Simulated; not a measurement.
# One base run on K₃Sn₄Au (Pmmn, 16 atoms in the cell) and variants with one or two settings moved

```yaml
crystal:
  lattice:
    - [6.94773, 0.00000, 0.00000]
    - [0.00000, 12.36895, 0.00000]
    - [0.00000, 0.00000, 6.48892]
  atoms:
    - { symbol: K, position: [0.00000, 0.00000, 0.55923] }
    - { symbol: K, position: [0.50000, 0.50000, 0.44077] }
    - { symbol: K, position: [0.50000, 0.74439, 0.83055] }
    - { symbol: K, position: [0.50000, 0.25561, 0.83055] }
    - { symbol: K, position: [0.00000, 0.75561, 0.16945] }
    - { symbol: K, position: [0.00000, 0.24439, 0.16945] }
    - { symbol: Sn, position: [0.50000, 0.87582, 0.33126] }
    - { symbol: Sn, position: [0.50000, 0.12418, 0.33126] }
    - { symbol: Sn, position: [0.00000, 0.62418, 0.66874] }
    - { symbol: Sn, position: [0.00000, 0.37582, 0.66874] }
    - { symbol: Sn, position: [0.27792, 0.00000, 0.03715] }
    - { symbol: Sn, position: [0.72208, 0.00000, 0.03715] }
    - { symbol: Sn, position: [0.77792, 0.50000, 0.96285] }
    - { symbol: Sn, position: [0.22208, 0.50000, 0.96285] }
    - { symbol: Au, position: [0.50000, 0.00000, 0.68360] }
    - { symbol: Au, position: [0.00000, 0.50000, 0.31640] }
```

Base run A: HSE06, default PAW files made with PBE run with an electronic-structure code, self-consistent single point.

Its settings: basis.ecutwfc = 420 eV; kpoints.mp_grid.grid = 2 1 2; kpoints.mp_grid.shift = 0.5 0.5 0.5; hamiltonian.xc = hse06; hamiltonian.pseudopotentials = {kind: paw} (the program's default PAW files); scf.occupations.method = gaussian; scf.occupations.width = 0.05 eV.

The starting cell comes from a database of computed structures (which also holds hypothetical and non-ambient phases and stackings), without a prior relaxation at this level. Its lattice was rescaled by a random factor within 2.5 % of one. Spin-orbit coupling is off. The program's pressure includes its estimate of the finite-basis (Pulay) stress. The shifted mesh does not hold Γ, so a gap read on it misses any band edge there.

ΔF is the free energy per atom less that of run A. A dash stands where there is no value to compare (another energy zero or no entropy term, no result, no spin, no clean gap, or a mesh too coarse for one). Total energies depend on the potentials, the functional and any Hubbard or dispersion term, so they are compared only between runs that share all of them.

Run A gave: pressure (GPa) 1.17; largest force (eV/Å) 0.415; gap on the mesh (eV) 2.387.

Runs:
- B: hamiltonian.xc: hse06 → pbesol [PBEsol]
- C: hamiltonian.xc: hse06 → pbe0 [PBE0]
- D: kpoints.mp_grid.grid: 2 1 2 → 1 1 1
- E: kpoints.mp_grid.grid: 2 1 2 → 1 1 1; kpoints.mp_grid.shift: 0.5 0.5 0.5 → default
- F: scf.convergence.dr2_threshold: default (1e-07 eV) → 1e-08 eV
- G: scf.mixing.preconditioner: default (the program chose none) → local_kerker
- H: scf.mixing.algorithm: default (the program chose MSR1) → broyden; scf.mixing.ndim: default → 3
- I: scf.mixing.algorithm: default (the program chose MSR1) → anderson; scf.mixing.beta: default → 0.05

Question: What does run C change against A?

Answer: The pressure hardly changes (1.17 to 1.11 GPa), the largest force goes from 0.415 to 0.394 eV/Å and the gap on the mesh goes from 2.387 to 3.042 eV.

Question: What does run D change against A?

Answer: The free energy rises by 181 meV/atom, the pressure goes from 1.17 to 2.48 GPa, the largest force goes from 0.415 to 1.051 eV/Å and the gap on the mesh goes from 2.387 to 2.071 eV.

```csv
run,ΔF (meV/atom),pressure (GPa),largest force (eV/Å),gap on the mesh (eV)
A,0.00,1.17,0.415,2.387
B,–,0.30,0.451,1.889
C,–,1.11,0.394,3.042
D,181.4,2.48,1.051,2.071
E,44.3,1.27,1.044,1.113
F,0.00,1.17,0.415,2.387
G,0.00,1.17,0.415,2.387
H,0.00,1.17,0.415,2.387
I,0.00,1.17,0.415,2.387
```

Keys are those of the program.
